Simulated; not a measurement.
Gas-phase reaction in SMILES: COB(N)[NH3+] -> C[OH+]B(N)N
Each molecule is optimised on its own at B3LYP-D3(BJ)/def2-TZVP, one conformer each, not searched for the lowest.

Wanted: isomerisation energy (electronic energy difference), in kcal/mol. Cores are frozen in the correlated levels unless marked. Spin-orbit coupling is left out. Non-relativistic. CBS(X,Y): correlation extrapolated as X^-3; Hartree-Fock from the larger set.

| level | program | isomerisation energy (kcal/mol) |
|---|---|---|
| PBE-D3(BJ)/def2-TZVPD | unnamed code + dftd3 | 20.7 |
| BLYP-D4/def2-TZVPD | unnamed code + dftd4 | 20.1 |
| B3LYP/def2-TZVPD | unnamed code | 19.9 |
| BHLYP/def2-TZVPD | unnamed code | 19.6 |
| CAM-B3LYP-D4/def2-TZVPD | unnamed code + dftd4 | 19.6 |
| MP2/cc-pwCVTZ | unnamed code | 20.7 |
| SCS-MP2/6-31G | unnamed code | 17.3 |
| SCS-MP2/cc-pVTZ | unnamed code | 20.7 |
| CCSD/6-31G* | unnamed code | 25.0 |
| CCSD/cc-pVDZ | unnamed code | 22.6 |
| CCSD/CBS(cc-pVTZ,cc-pVQZ) | unnamed code | 20.1 |
| CCSD(T)/STO-3G | unnamed code | 24.5 |
| CCSD(T)/cc-pwCVTZ | unnamed code | 20.7 |
| CCSD(T) with core electrons/cc-pwCVTZ | unnamed code | 20.6 |
| CCSD(T)/CBS(cc-pVTZ,cc-pVQZ) | unnamed code | 20.3 |
